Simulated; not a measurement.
**Short convergence ladders for LaTe (Fm-3m, 2 atoms in the cell)**

```
CELL_PARAMETERS angstrom
      0.00000     3.23089     3.23089
      3.23089     0.00000     3.23089
      3.23089     3.23089     0.00000
ATOMIC_POSITIONS crystal
  La 0.00000 0.00000 0.00000
  Te 0.50000 0.50000 0.50000
```

Base method: PBEsol, default PAW files made with PBE (plane waves).

Base settings: basis.ecutwfc = 30.9 Ry; kpoints.mp_grid.grid = 9 9 9; hamiltonian.xc = pbesol; hamiltonian.pseudopotentials = {kind: paw} (the program's default PAW files); scf.occupations.method = gaussian; scf.occupations.width = 0.0073 Ry.

**The width of Gaussian smearing**

In this ladder: kpoints.mp_grid.grid = 15 15 15.

Narrow widths need finer meshes than wide ones, so the last steps can hold mesh noise.

| scf.occupations.width | free energy less the last step's (meV/atom) | energy extrapolated to zero width less the last step's (meV/atom) |
|---|---|---|
| 0.0735 Ry | -173.78 | -2.08 |
| 0.0367 Ry | -43.51 | -1.06 |
| 0.022 Ry | -15.74 | -0.46 |
| 0.0147 Ry | -6.92 | -0.28 |
| 0.0073 Ry | -1.44 | -0.12 |
| 0.0037 Ry | 0.00 | 0.00 |

State of the energy extrapolated to zero width at the end of the ladder: still drifting one way, by 0.28 meV/atom over the last two steps, so the last step is no safe reference.

Widest scf.occupations.width that holds the free energy within 5 meV/atom of the last step, with all finer ones: 0.0073 Ry; the step before is off by 6.9 meV/atom.

The extrapolation to zero width removes most of the smearing's effect on the energy.

**The width of cold smearing**

In this ladder: kpoints.mp_grid.grid = 15 15 15; scf.occupations.method = cold.

Narrow widths need finer meshes than wide ones, so the last steps can hold mesh noise.

| scf.occupations.width | free energy less the last step's (meV/atom) |
|---|---|
| 0.0735 Ry | -61.56 |
| 0.0367 Ry | -9.06 |
| 0.022 Ry | -2.23 |
| 0.0147 Ry | -0.70 |
| 0.0073 Ry | -0.19 |
| 0.0037 Ry | 0.00 |

Widest scf.occupations.width that holds the free energy within 5 meV/atom of the last step, with all finer ones: 0.022 Ry; the step before is off by 9.1 meV/atom.

On the base run: the starting cell comes from a database of computed structures (which also holds hypothetical and non-ambient phases and stackings), without a prior relaxation at this level. Its lattice was rescaled by up to half a per cent.

Keys are those of the program.
